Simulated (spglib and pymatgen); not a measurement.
Total pair distribution g(r) of the ideal crystal, all pairs weighted alike, broadened by a Gaussian of σ = 0.08 Å:

(r (Å), g(r)): (1.7, 0.00); (1.8, 0.14); (1.9, 1.13); (2.0, 1.88); (2.1, 0.68); (2.2, 0.36); (2.3, 1.24); (2.4, 1.03); (2.5, 0.18); (2.6, 0.08); (2.7, 0.96); (2.8, 2.87); (2.9, 2.44); (3.0, 1.23); (3.1, 0.99); (3.2, 1.49); (3.3, 2.11); (3.4, 0.98); (3.5, 0.14); (3.6, 0.47); (3.7, 1.51); (3.8, 1.12); (3.9, 0.33); (4.0, 0.25); (4.1, 0.22); (4.2, 0.65); (4.3, 1.05); (4.4, 0.83); (4.5, 0.56); (4.6, 0.67); (4.7, 1.10); (4.8, 1.27); (4.9, 1.56); (5.0, 1.76); (5.1, 1.56); (5.2, 1.47); (5.3, 1.47); (5.4, 1.37); (5.5, 1.17); (5.6, 0.65); (5.7, 0.27); (5.8, 0.10); (5.9, 0.13); (6.0, 0.96)

Which structure gives this pair distribution?
(A) Ba2PrRuO6, P2₁/c (No. 14), a = 6.0734 Å, b = 6.0704 Å, c = 10.5744 Å, α = γ = 90.00°, β = 124.98°
(B) Ba3PrRu2O9, P6₃/mmc (No. 194), a = b = 6.0160 Å, c = 15.0218 Å, α = β = 90.00°, γ = 120.00°
(C) Ba4PrMn3O12, R-3m, hexagonal axes (No. 166), a = b = 5.9156 Å, c = 29.9533 Å, α = β = 90.00°, γ = 120.00°

A, Ba2PrRuO6, P2₁/c (No. 14), a = 6.0734 Å, b = 6.0704 Å, c = 10.5744 Å, α = γ = 90.00°, β = 124.98°

Other candidates: Ba4PrMn3O12, DFT-relaxed, Materials Project mp-556632; Ba3PrRu2O9, DFT-relaxed, Materials Project mp-16821.

Coordinates from mp-984806 of the Materials Project (computed, not measured). (spglib and pymatgen; tolerance 0.01 Å.)
